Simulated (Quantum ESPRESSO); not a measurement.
Quadrupole interaction in Rb₃AlCl₆

```
AlRb3Cl6
1.0
    0.00000     5.44581     5.44581
    5.44581     0.00000     5.44581
    5.44581     5.44581     0.00000
Rb Al Cl
3 1 6
Direct
  0.75000   0.75000   0.75000
  0.25000   0.25000   0.25000
  0.50000   0.50000   0.50000
  0.00000   0.00000   0.00000
  0.78470   0.21530   0.21530
  0.21530   0.78470   0.78470
  0.21530   0.78470   0.21530
  0.78470   0.21530   0.78470
  0.21530   0.21530   0.78470
  0.78470   0.78470   0.21530
```
Geometry: a computed entry of the Materials Project; it was not checked against measured cells. It is Rb3AlCl6 in Fm-3m; whether this form has been observed was not checked. Stability against distortions was not tested.

Computed: field gradients by the PAW reconstruction of the field gradient on a scalar-relativistic PBE ground state (a modified build of Quantum ESPRESSO, JTH datasets), 25 Ha, k-mesh 4×4×4 through Γ.

| site | site symmetry | Vzz (a.u.) | η_Q | ∣C_Q∣ (MHz) |
|---|---|---|---|---|
| Rb1 (atoms 1, 2) | -43m | 0 | – | 0 (⁸⁵Rb) |
| Rb2 (atom 3) | m-3m | 0 | – | 0 (⁸⁵Rb) |
| Al (atom 4) | m-3m | 0 | – | 0 (²⁷Al) |
| Cl (atoms 5, 6, 7, 8, 9, 10) | 4mm | 1.059 | 0.00 | 20.3 (³⁵Cl) |

Quadrupole moments taken as inputs (sizes, barn, from the tables of PySCF and pymatgen): ⁸⁵Rb 0.276, ²⁷Al 0.1466, ³⁵Cl 0.0817.

Principal values are ordered |Vxx| ≤ |Vyy| ≤ |Vzz|, η = (Vxx − Vyy)/Vzz, and C_Q = eQVzz/h is given by its size. Cores are frozen. Against all-electron runs on small test molecules, this scheme's |Vzz| missed by −3 to −9 % on Cl.
